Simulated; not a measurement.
# Dielectric response of BaTiO3 (001), TiO2 faces films, part 3 of 4

Wanted: ε of perovskite BaTiO3 (001), TiO2 faces by finite fields on slabs, and the band edges against the vacuum where run.

Plane-wave DFT, PBEsol, built-in PAW (the session's first sound run).

So far, gap on the k-mesh (eV): step 2 (relaxation, 13 atoms, units 2) 0.939; step 3 (applied field, field 0.05 V/Å) 0.910; step 4 (applied field, field -0.05 V/Å) 0.910; step 6 (field 0.03 V/Å, other threshold, other force threshold) 0.939; step 7 (field -0.03 V/Å, other threshold, other force threshold) 0.939.

### Step 9. Relaxation, 18 atoms, units 3

This step: plane-wave DFT, PBEsol, built-in PAW.

System of this step: BaTiO3 (001), TiO2 faces, 3 units. The cell holds 18 atoms: 4 Ti, 11 O and 3 Ba. Its edges and angles: a = 4.000 Å, b = 4.000 Å, c = 30.000 Å, α = 90.0°, β = 90.0°, γ = 90.0°. It derives from BaTiO3 (perovskite BaTiO3). Vacuum lies along c.

The next thickness, treated alike, so that differences show the interior and the faces cancel.

input.yaml

```yaml
crystal:
  lattice:
    - [4.0, 0.0, 0.0]
    - [0.0, 4.0, 0.0]
    - [0.0, 0.0, 30.0]
  atoms:
    - { symbol: Ti, position: [0.5, 0.5, 0.3] }
    - { symbol: O, position: [0.0, 0.5, 0.3] }
    - { symbol: O, position: [0.5, 0.0, 0.3] }
    - { symbol: Ba, position: [0.0, 0.0, 0.3666666667] }
    - { symbol: O, position: [0.5, 0.5, 0.3666666667] }
    - { symbol: Ti, position: [0.5, 0.5, 0.4333333333] }
    - { symbol: O, position: [0.0, 0.5, 0.4333333333] }
    - { symbol: O, position: [0.5, 0.0, 0.4333333333] }
    - { symbol: Ba, position: [0.0, 0.0, 0.5] }
    - { symbol: O, position: [0.5, 0.5, 0.5] }
    - { symbol: Ti, position: [0.5, 0.5, 0.5666666667] }
    - { symbol: O, position: [0.0, 0.5, 0.5666666667] }
    - { symbol: O, position: [0.5, 0.0, 0.5666666667] }
    - { symbol: Ba, position: [0.0, 0.0, 0.6333333333] }
    - { symbol: O, position: [0.5, 0.5, 0.6333333333] }
    - { symbol: Ti, position: [0.5, 0.5, 0.7] }
    - { symbol: O, position: [0.0, 0.5, 0.7] }
    - { symbol: O, position: [0.5, 0.0, 0.7] }
kpoints:
  mp_grid: { grid: [8, 8, 1] }
hamiltonian:
  xc: pbesol
scf:
  occupations: { method: fixed }
  convergence: { dr2_threshold: 1.0e-09 }
efield:
  axis: 3
  dipole_correction: true
  ramp_position: 0.97
  ramp_width: 0.06
relax:
  f_tol: 0.003
  max_steps: 100
output:
  eigenvalues: true
  write_potential: true
  write_density: true
  volumetric_format: npy
  elf: true
```

On the command line:

```bash
$ dft run input.yaml --threads 4 --pin off --max-ram 12288MiB --backend cpu --events-out ev --progress --plain --runs-dir out
```

Numbers of over 12 decimals in the logs are rounded to 6 here.

The program printed:

```text
[...]
Crystal: 18 atoms, lattice volume = 480.000 Å³
Basis set: ecut = 420 eV, 9405 PW (Γ), exchange–correlation on 54×54×432 points (8 copies of the dense FFT grid, shifted against one another)
Bands: 90, of which v1, the nominal top of the filled ones, is band 72 counted from 1 (71 counted from 0)
Symmetry: 8 space group operations
k-points: 15 of 64
[...]
- { symbol: O, position: [0.5, 0.5, 0.500000] }
    - { symbol: Ti, position: [0.5, 0.5, 0.565096] }
    - { symbol: O, position: [0, 0.5, 0.565592] }
    - { symbol: O, position: [0.5, 0.0, 0.565592] }
    - { symbol: Ba, position: [0, 0.0, 0.635080] }
    - { symbol: O, position: [0.5, 0.5, 0.631895] }
    - { symbol: Ti, position: [0.5, 0.5, 0.693418] }
    - { symbol: O, position: [0, 0.5, 0.696807] }
    - { symbol: O, position: [0.5, 0.0, 0.696807] }
[key lines of the parts left out:]
SCF converged after 7 iterations
Free energy (F): -33679.696027 eV
Fermi energy:    1.993287 eV
Dipole field:    D = 0.000000 V/Å  (p = 0.000000 e·Å, saw-weighted, corrected)
Work function:   Φ+ = 5.5760 eV   Φ− = 5.5761 eV
```

Wall time 3.6 min (4 threads of Arm Neoverse V1, shared host); peak memory 1.5 GiB; 14 min of CPU time.

Step by step:

```csv
step,energy less that of the first step (eV),largest force component (eV/Å)
1,0.0000,2.5401
2,-0.1929,2.2091
3,0.1860,4.9097
4,-0.4713,0.2108
5,-0.4852,0.0707
6,-0.4860,0.0043
7,-0.4860,0.0005
```

Relaxation step 3 was tried and not accepted.

The run keeps the 8 symmetry operations that it works with, so distortions that break them were not tested.

The atoms that moved most (Å):

```csv
atom,dx,dy,dz,length
Ti16,0.000,0.000,-0.197,0.197
Ti1,0.000,0.000,0.197,0.197
O3,0.000,0.000,0.096,0.096
O2,0.000,0.000,0.096,0.096
O18,0.000,0.000,-0.096,0.096
O17,0.000,0.000,-0.096,0.096
Ba14,0.000,0.000,0.052,0.052
Ba4,0.000,0.000,-0.052,0.052
```

The relaxation took 7 steps and lowered the energy by 0.49 eV; the largest force on the free atoms ends at 5.1e-4 eV/Å.

The gap is 0.83 eV, with the valence edge 5.58 eV and the conduction edge 4.74 eV under the upper vacuum level.

### Step 10. Single point, 18 atoms, units 3, field 0.05 V/Å

input.yaml

```yaml
crystal:
  lattice:
    - [4.0, 0.0, 0.0]
    - [0.0, 4.0, 0.0]
    - [0.0, 0.0, 30.0]
  atoms:
    - { symbol: Ti, position: [0.5, 0.5, 0.3065819438] }
    - { symbol: O, position: [0.0, 0.5, 0.303192825] }
    - { symbol: O, position: [0.5, 0.0, 0.303192825] }
    - { symbol: Ba, position: [0.0, 0.0, 0.3649197624] }
    - { symbol: O, position: [0.5, 0.5, 0.3681050986] }
    - { symbol: Ti, position: [0.5, 0.5, 0.4349037655] }
    - { symbol: O, position: [0.0, 0.5, 0.4344082718] }
    - { symbol: O, position: [0.5, 0.0, 0.4344082718] }
    - { symbol: Ba, position: [0.0, 0.0, 0.4999999999] }
    - { symbol: O, position: [0.5, 0.5, 0.4999999995] }
    - { symbol: Ti, position: [0.5, 0.5, 0.5650962339] }
    - { symbol: O, position: [0.0, 0.5, 0.565591728] }
    - { symbol: O, position: [0.5, 0.0, 0.565591728] }
    - { symbol: Ba, position: [0.0, 0.0, 0.6350802376] }
    - { symbol: O, position: [0.5, 0.5, 0.6318949017] }
    - { symbol: Ti, position: [0.5, 0.5, 0.693418056] }
    - { symbol: O, position: [0.0, 0.5, 0.6968071758] }
    - { symbol: O, position: [0.5, 0.0, 0.6968071758] }
kpoints:
  mp_grid: { grid: [8, 8, 1] }
hamiltonian:
  xc: pbesol
scf:
  occupations: { method: fixed }
  convergence: { dr2_threshold: 1.0e-10 }
efield:
  axis: 3
  dipole_correction: true
  ramp_position: 0.97
  ramp_width: 0.06
  amplitude: 0.05
output:
  write_potential: true
  write_density: true
  volumetric_format: npy
```

The program printed:

```text
[...]
Crystal: 18 atoms, lattice volume = 480.000 Å³
Basis set: ecut = 420 eV, 9405 PW (Γ)
Bands: 90, of which v1, the nominal top of the filled ones, is band 72 counted from 1 (71 counted from 0)
Symmetry: 8 space group operations
k-points: 15 of 64
[...]
k-point 0: bands = [... 68 lower, 1.3310, 1.3310, 1.4192, 1.4192, 2.8235, 2.9096, 2.9188, 2.9188, ... 14 higher]
  k-point 1: bands = [... 68 lower, 1.1046, 1.1079, 1.1923, 1.1964, 2.9268, 3.1415, 3.2049, 3.2134, ... 14 higher]
  k-point 2: bands = [... 68 lower, 0.6899, 0.7774, 0.8911, 0.9772, 2.9615, 3.6374, 3.8044, 3.8095, ... 14 higher]
  k-point 14: bands = [... 68 lower, 1.0731, 1.1150, 1.9484, 2.0378, 4.6269, 4.6269, 4.9493, 4.9493, ... 14 higher]
[key lines of the parts left out:]
SCF converged after 18 iterations
Free energy (F): -33679.698399 eV
Fermi energy:    2.037789 eV
Dipole field:    D = 0.019886 V/Å  (p = 0.052749 e·Å, saw-weighted, corrected)
```

The job ended after 44 s (4 threads; peak memory 1.5 GiB; 2.9 min of CPU time).

The dipole is 0.0527 e·Å, and the gap on the mesh 0.786 eV.

### Step 11. Atoms held, 18 atoms, units 3, field -0.05 V/Å

input.yaml, as its differences from that of step 10:

```diff
@@ -36,3 +36,3 @@
   ramp_width: 0.06
-  amplitude: 0.05
+  amplitude: -0.05
 output:
```

The program printed:

```text
[...]
Crystal: 18 atoms, lattice volume = 480.000 Å³
Basis set: ecut = 420 eV, 9405 PW (Γ)
Bands: 90, of which v1, the nominal top of the filled ones, is band 72 counted from 1 (71 counted from 0)
Symmetry: 8 space group operations
k-points: 15 of 64
[...]
k-point 0: bands = [... 68 lower, 1.3310, 1.3310, 1.4192, 1.4192, 2.8235, 2.9096, 2.9188, 2.9188, ... 14 higher]
  k-point 1: bands = [... 68 lower, 1.1046, 1.1079, 1.1923, 1.1964, 2.9268, 3.1415, 3.2049, 3.2134, ... 14 higher]
  k-point 2: bands = [... 68 lower, 0.6899, 0.7774, 0.8911, 0.9772, 2.9615, 3.6374, 3.8044, 3.8095, ... 14 higher]
  k-point 14: bands = [... 68 lower, 1.0731, 1.1150, 1.9484, 2.0378, 4.6269, 4.6269, 4.9493, 4.9493, ... 14 higher]
[key lines of the parts left out:]
SCF converged after 18 iterations
Free energy (F): -33679.698399 eV
Fermi energy:    2.037789 eV
Dipole field:    D = -0.019886 V/Å  (p = -0.052749 e·Å, saw-weighted, corrected)
```

Elapsed: 44 s, on 4 threads; peak memory 1.5 GiB; 2.9 min of CPU time.

The dipole is -0.0527 e·Å, and the gap on the mesh 0.786 eV.

### Step 12. Response with the atoms held, 18 atoms, units 3

This step: plane-wave DFT, PBEsol, built-in PAW; response to a field along the normal, atoms held.

Local field over the applied field, running mean. From the potentials at -0.05 and 0.05 V/Å; running mean over 4.0 Å, taken twice. Table of local field over applied field by z:

```csv
z (Å),local field over applied field
5,0.963
6,0.882
7,0.748
8,0.569
9,0.391
10,0.260
11,0.185
12,0.158
13,0.155
14,0.154
15,0.153
16,0.154
17,0.155
18,0.158
19,0.185
20,0.260
21,0.391
22,0.569
23,0.748
24,0.882
25,0.963
```

The induced dipole is that of a conductor 11.93 Å thick.

### Step 13. Relaxation, 28 atoms, units 5

This step: plane-wave DFT, PBEsol, built-in PAW.

System of this step: BaTiO3 (001), TiO2 faces, 5 units. The cell holds 28 atoms: 6 Ti, 17 O and 5 Ba. Cell: a = 4.000 Å, b = 4.000 Å, c = 38.000 Å, α = 90.0°, β = 90.0°, γ = 90.0°. It derives from BaTiO3 (perovskite BaTiO3). Vacuum lies along c.

The next thickness, treated alike, so that differences show the interior and the faces cancel.

input.yaml

```yaml
crystal:
  lattice:
    - [4.0, 0.0, 0.0]
    - [0.0, 4.0, 0.0]
    - [0.0, 0.0, 38.0]
  atoms:
    - { symbol: Ti, position: [0.5, 0.5, 0.2368421053] }
    - { symbol: O, position: [0.0, 0.5, 0.2368421053] }
    - { symbol: O, position: [0.5, 0.0, 0.2368421053] }
    - { symbol: Ba, position: [0.0, 0.0, 0.2894736842] }
    - { symbol: O, position: [0.5, 0.5, 0.2894736842] }
    - { symbol: Ti, position: [0.5, 0.5, 0.3421052632] }
    - { symbol: O, position: [0.0, 0.5, 0.3421052632] }
    - { symbol: O, position: [0.5, 0.0, 0.3421052632] }
    - { symbol: Ba, position: [0.0, 0.0, 0.3947368421] }
    - { symbol: O, position: [0.5, 0.5, 0.3947368421] }
    - { symbol: Ti, position: [0.5, 0.5, 0.4473684211] }
    - { symbol: O, position: [0.0, 0.5, 0.4473684211] }
    - { symbol: O, position: [0.5, 0.0, 0.4473684211] }
    - { symbol: Ba, position: [0.0, 0.0, 0.5] }
    - { symbol: O, position: [0.5, 0.5, 0.5] }
    - { symbol: Ti, position: [0.5, 0.5, 0.5526315789] }
    - { symbol: O, position: [0.0, 0.5, 0.5526315789] }
    - { symbol: O, position: [0.5, 0.0, 0.5526315789] }
    - { symbol: Ba, position: [0.0, 0.0, 0.6052631579] }
    - { symbol: O, position: [0.5, 0.5, 0.6052631579] }
    - { symbol: Ti, position: [0.5, 0.5, 0.6578947368] }
    - { symbol: O, position: [0.0, 0.5, 0.6578947368] }
    - { symbol: O, position: [0.5, 0.0, 0.6578947368] }
    - { symbol: Ba, position: [0.0, 0.0, 0.7105263158] }
    - { symbol: O, position: [0.5, 0.5, 0.7105263158] }
    - { symbol: Ti, position: [0.5, 0.5, 0.7631578947] }
    - { symbol: O, position: [0.0, 0.5, 0.7631578947] }
    - { symbol: O, position: [0.5, 0.0, 0.7631578947] }
kpoints:
  mp_grid: { grid: [8, 8, 1] }
hamiltonian:
  xc: pbesol
scf:
  occupations: { method: fixed }
  convergence: { dr2_threshold: 1.0e-09 }
efield:
  axis: 3
  dipole_correction: true
  ramp_position: 0.97
  ramp_width: 0.06
relax:
  f_tol: 0.003
  max_steps: 100
output:
  eigenvalues: true
  dos: { projected: true, e_range: [-7, 7] }
  write_potential: true
  write_density: true
  volumetric_format: npy
checkpoint:
  write: rel5.run
  compress: false
  write_wavefunctions: false
```

The program printed:

```text
[...]
Crystal: 28 atoms, lattice volume = 608.000 Å³
Basis set: ecut = 420 eV, 11895 PW (Γ), exchange–correlation on 54×54×512 points (8 copies of the dense FFT grid, shifted against one another)
Bands: 140, of which v1, the nominal top of the filled ones, is band 112 counted from 1 (111 counted from 0)
Symmetry: 8 space group operations
k-points: 15 of 64
[...]
- { symbol: Ba, position: [0, 0.0, 0.604406] }
[...]
- { symbol: Ti, position: [0.5, 0.5, 0.655195] }
[...]
- { symbol: O, position: [0.5, 0.0, 0.655681] }
    - { symbol: Ba, position: [0, 0.0, 0.710669] }
    - { symbol: O, position: [0.5, 0.5, 0.708073] }
    - { symbol: Ti, position: [0.5, 0.5, 0.756624] }
    - { symbol: O, position: [0, 0.5, 0.759320] }
    - { symbol: O, position: [0.5, 0.0, 0.759320] }
[key lines of the parts left out:]
SCF converged after 10 iterations
Free energy (F): -53734.613238 eV
Fermi energy:    3.944146 eV
Dipole field:    D = -0.000000 V/Å  (p = -0.000000 e·Å, saw-weighted, corrected)
Work function:   Φ+ = 5.5847 eV   Φ− = 5.5848 eV
```

Run time: 9.4 min. Hardware: 4 threads; peak memory 2.5 GiB.

The steps of the relaxation:

```csv
step,energy less that of the first step (eV),largest force component (eV/Å)
1,0.0000,2.5397
2,-0.1855,2.2586
3,0.1167,4.6823
4,-0.4807,0.2310
5,-0.5099,0.0867
6,-0.5129,0.0042
7,-0.5130,0.0012
```

Relaxation step 3 was tried and not accepted.

The run keeps the 8 symmetry operations that it works with, so distortions that break them were not tested.

The atoms that moved most (Å):

```csv
atom,dx,dy,dz,length
Ti26,0.000,0.000,-0.248,0.248
Ti1,0.000,0.000,0.248,0.248
O27,0.000,0.000,-0.146,0.146
O28,0.000,0.000,-0.146,0.146
O3,0.000,0.000,0.146,0.146
O2,0.000,0.000,0.146,0.146
Ti21,0.000,0.000,-0.103,0.103
Ti6,0.000,0.000,0.103,0.103
```

Running mean over 4.0 Å of the planar mean; the ramp of the sawtooth is left out. The electron's electrostatic potential energy less the highest filled level by z:

```csv
z (Å),electron's electrostatic potential energy less the highest filled level (eV)
4,5.58
5,5.58
6,5.52
7,3.99
8,0.840
9,-1.99
10,-4.77
11,-5.66
12,-5.55
13,-5.49
14,-5.58
15,-5.88
16,-5.73
17,-5.81
18,-5.74
19,-5.90
20,-5.74
21,-5.81
22,-5.73
23,-5.88
24,-5.58
25,-5.49
26,-5.55
27,-5.66
28,-4.77
29,-1.99
30,0.840
31,3.99
32,5.52
33,5.58
34,5.58
```

The relaxation took 7 steps and lowered the energy by 0.51 eV; the largest force on the free atoms ends at 0.0012 eV/Å.

The gap is 0.69 eV, with the valence edge 5.58 eV and the conduction edge 4.89 eV under the upper vacuum level.

### Step 14. Atoms held, 28 atoms, units 5, field 0.05 V/Å

input.yaml

```yaml
crystal:
  lattice:
    - [4.0, 0.0, 0.0]
    - [0.0, 4.0, 0.0]
    - [0.0, 0.0, 38.0]
  atoms:
    - { symbol: Ti, position: [0.5, 0.5, 0.2433760121] }
    - { symbol: O, position: [0.0, 0.5, 0.2406796247] }
    - { symbol: O, position: [0.5, 0.0, 0.2406796247] }
    - { symbol: Ba, position: [0.0, 0.0, 0.2893307788] }
    - { symbol: O, position: [0.5, 0.5, 0.2919274619] }
    - { symbol: Ti, position: [0.5, 0.5, 0.3448045002] }
    - { symbol: O, position: [0.0, 0.5, 0.3443190121] }
    - { symbol: O, position: [0.5, 0.0, 0.3443190121] }
    - { symbol: Ba, position: [0.0, 0.0, 0.3955935553] }
    - { symbol: O, position: [0.5, 0.5, 0.3960392397] }
    - { symbol: Ti, position: [0.5, 0.5, 0.4481459003] }
    - { symbol: O, position: [0.0, 0.5, 0.4480664751] }
    - { symbol: O, position: [0.5, 0.0, 0.4480664751] }
    - { symbol: Ba, position: [0.0, 0.0, 0.5000000012] }
    - { symbol: O, position: [0.5, 0.5, 0.5000000007] }
    - { symbol: Ti, position: [0.5, 0.5, 0.5518541002] }
    - { symbol: O, position: [0.0, 0.5, 0.5519335265] }
    - { symbol: O, position: [0.5, 0.0, 0.5519335265] }
    - { symbol: Ba, position: [0.0, 0.0, 0.604406446] }
    - { symbol: O, position: [0.5, 0.5, 0.6039607606] }
    - { symbol: Ti, position: [0.5, 0.5, 0.6551954994] }
    - { symbol: O, position: [0.0, 0.5, 0.6556809883] }
    - { symbol: O, position: [0.5, 0.0, 0.6556809883] }
    - { symbol: Ba, position: [0.0, 0.0, 0.7106692214] }
    - { symbol: O, position: [0.5, 0.5, 0.7080725359] }
    - { symbol: Ti, position: [0.5, 0.5, 0.7566239862] }
    - { symbol: O, position: [0.0, 0.5, 0.7593203734] }
    - { symbol: O, position: [0.5, 0.0, 0.7593203734] }
kpoints:
  mp_grid: { grid: [8, 8, 1] }
hamiltonian:
  xc: pbesol
scf:
  occupations: { method: fixed }
  convergence: { dr2_threshold: 1.0e-10 }
efield:
  axis: 3
  dipole_correction: true
  ramp_position: 0.97
  ramp_width: 0.06
  amplitude: 0.05
output:
  write_potential: true
  write_density: true
  volumetric_format: npy
```

The program printed:

```text
[...]
Crystal: 28 atoms, lattice volume = 608.000 Å³
Basis set: ecut = 420 eV, 11895 PW (Γ)
Bands: 140, of which v1, the nominal top of the filled ones, is band 112 counted from 1 (111 counted from 0)
Symmetry: 8 space group operations
k-points: 15 of 64
[...]
k-point 0: bands = [... 108 lower, 3.2540, 3.2540, 3.4005, 3.4005, 4.6340, 4.7086, 4.7341, 4.7341, ... 24 higher]
  k-point 1: bands = [... 108 lower, 3.0281, 3.0319, 3.1740, 3.1776, 4.7471, 4.9475, 5.0142, 5.0314, ... 24 higher]
  k-point 2: bands = [... 108 lower, 2.6498, 2.7591, 2.8151, 2.9584, 4.7877, 5.1547, 5.5829, 5.6117, ... 24 higher]
  k-point 14: bands = [... 108 lower, 2.9626, 3.0496, 3.8701, 4.0180, 6.4682, 6.4682, 6.6410, 6.6410, ... 24 higher]
[key lines of the parts left out:]
SCF converged after 18 iterations
Free energy (F): -53734.616396 eV
Fermi energy:    4.017977 eV
Dipole field:    D = 0.024553 V/Å  (p = 0.082500 e·Å, saw-weighted, corrected)
```

The job ended after 1.8 min (4 threads; peak memory 2.6 GiB).

The dipole is 0.0825 e·Å, and the gap on the mesh 0.616 eV.

### Step 15. Atoms held, 28 atoms, units 5, field -0.05 V/Å

input.yaml, as its differences from that of step 14:

```diff
@@ -46,3 +46,3 @@
   ramp_width: 0.06
-  amplitude: 0.05
+  amplitude: -0.05
 output:
```

The program printed:

```text
[...]
Crystal: 28 atoms, lattice volume = 608.000 Å³
Basis set: ecut = 420 eV, 11895 PW (Γ)
Bands: 140, of which v1, the nominal top of the filled ones, is band 112 counted from 1 (111 counted from 0)
Symmetry: 8 space group operations
k-points: 15 of 64
[...]
k-point 0: bands = [... 108 lower, 3.2540, 3.2540, 3.4005, 3.4005, 4.6340, 4.7086, 4.7341, 4.7341, ... 24 higher]
  k-point 1: bands = [... 108 lower, 3.0281, 3.0319, 3.1740, 3.1776, 4.7471, 4.9475, 5.0142, 5.0314, ... 24 higher]
  k-point 2: bands = [... 108 lower, 2.6498, 2.7591, 2.8151, 2.9584, 4.7877, 5.1547, 5.5829, 5.6117, ... 24 higher]
  k-point 14: bands = [... 108 lower, 2.9626, 3.0496, 3.8701, 4.0180, 6.4682, 6.4682, 6.6410, 6.6410, ... 24 higher]
[key lines of the parts left out:]
SCF converged after 18 iterations
Free energy (F): -53734.616396 eV
Fermi energy:    4.017978 eV
Dipole field:    D = -0.024553 V/Å  (p = -0.082500 e·Å, saw-weighted, corrected)
```

Wall time 1.9 min (4 threads); peak memory 2.6 GiB.

The dipole is -0.0825 e·Å, and the gap on the mesh 0.616 eV.

### Step 16. Response with the atoms held, 28 atoms, units 5

This step: plane-wave DFT, PBEsol, built-in PAW; response to a field along the normal, atoms held.

Local field over the applied field, running mean. From the potentials at -0.05 and 0.05 V/Å; running mean over 4.0 Å, taken twice. The local field over applied field by z:

```csv
z (Å),local field over applied field
5,0.957
6,0.887
7,0.756
8,0.579
9,0.399
10,0.266
11,0.187
12,0.158
13,0.154
14,0.153
15,0.151
16,0.149
17,0.148
18,0.148
19,0.148
20,0.148
21,0.148
22,0.149
23,0.151
24,0.153
25,0.154
26,0.158
27,0.187
28,0.266
29,0.399
30,0.579
31,0.756
32,0.887
33,0.957
```

The induced dipole is that of a conductor 18.66 Å thick.

### Step 17. Relaxing in the field, 28 atoms, units 5, field 0.03 V/Å

This step: plane-wave DFT, PBEsol, built-in PAW.

The same pair of relaxations in the field for this thickness.

input.yaml, as its differences from that of step 15:

```diff
@@ -46,3 +46,6 @@
   ramp_width: 0.06
-  amplitude: -0.05
+  amplitude: 0.03
+relax:
+  f_tol: 0.0006
+  max_steps: 70
 output:
```

The program printed:

```text
[...]
Crystal: 28 atoms, lattice volume = 608.000 Å³
Basis set: ecut = 420 eV, 11895 PW (Γ), exchange–correlation on 54×54×512 points (8 copies of the dense FFT grid, shifted against one another)
Bands: 140, of which v1, the nominal top of the filled ones, is band 112 counted from 1 (111 counted from 0)
Symmetry: 8 space group operations
k-points: 15 of 64
[...]
- { symbol: Ba, position: [0, 0.0, 0.604414] }
[...]
- { symbol: Ti, position: [0.5, 0.5, 0.655220] }
[...]
- { symbol: O, position: [0.5, 0.0, 0.655676] }
    - { symbol: Ba, position: [0, 0.0, 0.710677] }
    - { symbol: O, position: [0.5, 0.5, 0.708063] }
    - { symbol: Ti, position: [0.5, 0.5, 0.756634] }
    - { symbol: O, position: [0, 0.5, 0.759294] }
    - { symbol: O, position: [0.5, 0.0, 0.759294] }
[key lines of the parts left out:]
SCF converged after 6 iterations
Free energy (F): -53734.614114 eV
Fermi energy:    3.945400 eV
Dipole field:    D = 0.017389 V/Å  (p = 0.058427 e·Å, saw-weighted, corrected)
```

The job ended after 7.1 min (4 threads; peak memory 2.3 GiB; 28 min of CPU time).

No atom moved by 0.005 Å in the relaxation.

The relaxation took 7 steps and lowered the energy by 1.3e-4 eV; the largest force on the free atoms ends at 5.2e-4 eV/Å.

The dipole is 0.0584 e·Å, and the gap on the mesh 0.693 eV.

(Part 3 of 4 ends here.)

[Logs are printed without paths, hosts, clocks, repeated set-up lines and the standing remarks that a program may print on its own settings, such as how far it seeks lower states.]

[Hosts, paths, dates, database ids (printed as entryN), source tags and the programs' standing remarks are cut or masked in the printed files.]

[Maps of the electrostatic potential energy from the program leave out the sawtooth potential of an applied field or a dipole correction, so their vacuum need not be flat; planar profiles and work functions include it.]
